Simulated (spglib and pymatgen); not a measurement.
```cif
data_Ba4Gd4K4O24W4
_chemical_formula_sum 'K4 Ba4 Gd4 W4 O24'
_space_group_name_H-M_alt 'F-43m'
_space_group_IT_number 216
_space_group_name_Hall 'F -4 2 3'
_cell_length_a 8.51310
_cell_length_b 8.51310
_cell_length_c 8.51310
_cell_angle_alpha 90.000
_cell_angle_beta 90.000
_cell_angle_gamma 90.000
loop_
_atom_site_label
_atom_site_type_symbol
_atom_site_symmetry_multiplicity
_atom_site_Wyckoff_symbol
_atom_site_fract_x
_atom_site_fract_y
_atom_site_fract_z
_atom_site_occupancy
K1 K 4 c 0.25000 0.25000 0.25000 1
Ba1 Ba 4 d 0.75000 0.75000 0.75000 1
Gd1 Gd 4 a 0.00000 0.00000 0.00000 1
W1 W 4 b 0.50000 0.50000 0.50000 1
O1 O 24 f 0.00000 0.00000 0.26950 1
```

Problem. Do the factor-group analysis of the Γ-point phonons.

Solution. Point group -43m, 10 atoms in the primitive cell, 30 modes. Γ = A1 + E + 2T1 + 7T2. Acoustic: T2. IR active: 6T2. Raman active: A1 + E + 6T2. Silent: 2T1. (Labels as in phonopy's character tables, standard setting.)

The structure is the DFT-relaxed one (GGA, GGA+U or r2SCAN) of Materials Project entry mp-1523079. (spglib and pymatgen; tolerance 0.01 Å.)
